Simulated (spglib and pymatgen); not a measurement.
Space group Pnma (No. 62); a = 6.652 Å, b = 5.269 Å, c = 10.077 Å, α = β = γ = 90.00°

| atom | site | symmetry | x | y | z |
|---|---|---|---|---|---|
| Sm | 4c | .m. | 0.0283 | 0.2500 | 0.7138 |
| Sm | 4c | .m. | 0.1857 | 0.2500 | 0.0526 |
| Re | 4c | .m. | 0.2277 | 0.2500 | 0.3600 |
| C | 4c | .m. | 0.4622 | 0.2500 | 0.2416 |
| C | 4c | .m. | 0.1849 | 0.7500 | 0.0405 |

Task: Decompose the zone-centre vibrations into irreducible representations and say which are IR or Raman active.

Result: Point group mmm, 20 atoms in the primitive cell, 60 modes. Γ = 10Ag + 5B1g + 10B2g + 5B3g + 5Au + 10B1u + 5B2u + 10B3u. Acoustic: B1u + B2u + B3u. IR active: 9B1u + 4B2u + 9B3u. Raman active: 10Ag + 5B1g + 10B2g + 5B3g. Silent: 5Au. (Labels as in phonopy's character tables, standard setting.)

Structure: Materials Project mp-978850, relaxed with DFT. (spglib and pymatgen; tolerance 0.01 Å.)
